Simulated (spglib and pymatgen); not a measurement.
**Tb3CuGeS7 structure problem**

```
Tb3CuGeS7
1.0
    9.90966     0.00000     0.00000
   -4.95483     8.58202     0.00000
    0.00000     0.00000     5.84076
Tb Cu Ge S
6 2 2 14
Direct
  0.77556   0.64278   0.25527
  0.13278   0.77556   0.75527
  0.35722   0.13278   0.25527
  0.22444   0.35722   0.75527
  0.86722   0.22444   0.25527
  0.64278   0.86722   0.75527
  0.00000   0.00000   0.18756
  0.00000   0.00000   0.68756
  0.33333   0.66667   0.33586
  0.66667   0.33333   0.83586
  0.48048   0.57905   0.49734
  0.90143   0.48048   0.99734
  0.42095   0.90143   0.49734
  0.51952   0.42095   0.99734
  0.09857   0.51952   0.49734
  0.57905   0.09857   0.99734
  0.66667   0.33333   0.45806
  0.33333   0.66667   0.95806
  0.25842   0.09884   0.71633
  0.15958   0.25842   0.21633
  0.90116   0.15958   0.71633
  0.74158   0.90116   0.21633
  0.84042   0.74158   0.71633
  0.09884   0.84042   0.21633
```

Give the reciprocal lattice vectors (with 2π) and the volume of the Brillouin zone.

rows in 1/Å:
```
0.6340  0.3661  0.0000
0.0000  0.7321  0.0000
0.0000  0.0000  1.0757
```

Zone volume 0.4994 Å⁻³.

Reduce the Γ-centred 3×3×4 Monkhorst–Pack mesh by symmetry and time reversal: how many points are left?

9 of 36.

Coordinates from mp-557517 of the Materials Project (computed, not measured). Worked out with spglib and pymatgen to 0.01 Å.
